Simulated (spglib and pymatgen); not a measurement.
Sr(GeRu)₂: one structure

```cif
data_Ge4Ru4Sr2
_chemical_formula_sum 'Sr2 Ge4 Ru4'
_space_group_name_H-M_alt 'I4/mmm'
_space_group_IT_number 139
_space_group_name_Hall '-I 4 2'
_cell_length_a 4.32168
_cell_length_b 4.32168
_cell_length_c 10.33425
_cell_angle_alpha 90.000
_cell_angle_beta 90.000
_cell_angle_gamma 90.000
loop_
_atom_site_label
_atom_site_type_symbol
_atom_site_symmetry_multiplicity
_atom_site_Wyckoff_symbol
_atom_site_fract_x
_atom_site_fract_y
_atom_site_fract_z
_atom_site_occupancy
Sr1 Sr 2 a 0.00000 0.00000 0.00000 1
Ge1 Ge 4 e 0.00000 0.00000 0.35782 1
Ru1 Ru 4 d 0.00000 0.50000 0.25000 1
```

Problem. Compute the powder pattern for Ag Kα radiation (λ = 0.560885 Å).

Solution. Simulated powder pattern, Ag Kα, λ = 0.560885 Å (kinematic, ideal powder, no thermal factors, no anomalous dispersion; the 30 strongest lines at most, above 1 %, up to 2θ = 30°):

| 2θ (°) | I/Imax (%) | hkl |
|---|---|---|
| 6.22 | 43 | (002) |
| 10.53 | 1.0 | (110) |
| 11.95 | 76 | (103) |
| 12.24 | 100 | (112) |
| 12.46 | 8.7 | (004) |
| 14.91 | 85 | (200) |
| 16.17 | 15 | (202) |
| 16.34 | 43 | (114) |
| 17.30 | 8.9 | (105) |
| 19.15 | 42 | (213) |
| 19.48 | 9.6 | (204) |
| 21.15 | 31 | (220) |
| 21.54 | 44 | (116) |
| 22.07 | 6.0 | (222) |
| 22.92 | 7.7 | (215) |
| 24.36 | 10 | (303) |
| 24.51 | 27 | (312) |
| 24.62 | 4.7 | (224) |
| 25.08 | 7.0 | (008) |
| 26.85 | 19 | (314) |
| 27.45 | 2.2 | (305) |
| 28.69 | 12 | (323) |
| 29.28 | 1.5 | (109) |
| 29.30 | 17 | (208) |

Coordinates from mp-19787 of the Materials Project (computed, not measured). Analysis: spglib and pymatgen, 0.01 Å.
